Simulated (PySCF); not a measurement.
Gas-phase reaction: 2 MoO3 + 4 ClO = 2 MoO2Cl2 + 3 O2

Computed with PySCF (xtb for GFN2) and rigid-rotor harmonic-oscillator thermochemistry at 1 bar. S°(298 K) at PBE0/def2-TZVP differs from the NASA 1993 table for MoO3 (+7 J/mol/K); whether the harmonic model or the table's entry is off was not settled. † marks an energy on the PBE0/def2-TZVP geometry and frequencies; other levels use their own. Open shells (unrestricted): ClO (multiplicity 2, electronic degeneracy 4), O2 (multiplicity 3); the rest are closed-shell singlets. GFN2 has no spin-polarisation term. Spin-orbit splitting is ignored; it lowers the true energy and changes the entropy of ClO. B3LYP is the form with VWN-RPA correlation. Mo: scalar-relativistic def2 core potential, no spin-orbit coupling. The harmonic model lacks anharmonicity and excited electronic states, which grow with temperature; levels with a mode under 35 cm⁻¹ are left out. Strong static correlation: MoO3. Soft modes under 120 cm⁻¹ make the harmonic entropy rough for MoO2Cl2.

ΔH° and ΔS° at 298 K: B3LYP/def2-TZVP† -970 kJ, -183 J/K; GFN2-xTB -651 kJ, -175 J/K; PBE/def2-SVP -1104 kJ, -180 J/K; PBE0/def2-QZVP† -1012 kJ, -183 J/K; PBE0/def2-TZVP -1025 kJ, -183 J/K.

With the heat capacities included, give log10 K (1 bar) at 500, 1000, 1600, 1800, 2000 K from B3LYP/def2-TZVP†, GFN2-xTB, PBE/def2-SVP, PBE0/def2-QZVP†, PBE0/def2-TZVP.


```tsv
T (K)	B3LYP/def2-TZVP†	GFN2-xTB	PBE/def2-SVP	PBE0/def2-QZVP†	PBE0/def2-TZVP
500	91.8	58.9	106.0	96.3	97.6
1000	41.4	25.1	48.5	43.6	44.3
1600	22.5	12.5	27.1	23.9	24.3
1800	19.1	10.2	23.1	20.3	20.7
2000	16.3	8.3	19.9	17.4	17.7
```
